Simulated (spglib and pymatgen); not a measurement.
Space group Pm-3m (No. 221); a = b = c = 3.7049 Å, α = β = γ = 90.00°

```json
[
 {"atom": "Ho", "site": "1b", "symmetry": "m-3m", "x": "0.5000", "y": "0.5000", "z": "0.5000"},
 {"atom": "Cd", "site": "1a", "symmetry": "m-3m", "x": "0.0000", "y": "0.0000", "z": "0.0000"}
]
```

Problem. What layers does a cut along (001) meet, and what is the surface unit cell?

Solution. Surface mesh 3.705 Å × 3.705 Å, angle 90.0°, area 13.73 Å². The stacking repeats (up to a lateral shift) every 3.705 Å. Layers (atoms within 0.1 Å grouped), per mesh:

| layer | height (Å) | atoms | gap to next (Å) |
|---|---|---|---|
| 1 | 0.00 | Cd | 1.85 |
| 2 | 1.85 | Ho | 1.85 |

Coordinates from mp-170 of the Materials Project (computed, not measured). Worked out with spglib and pymatgen to 0.01 Å.
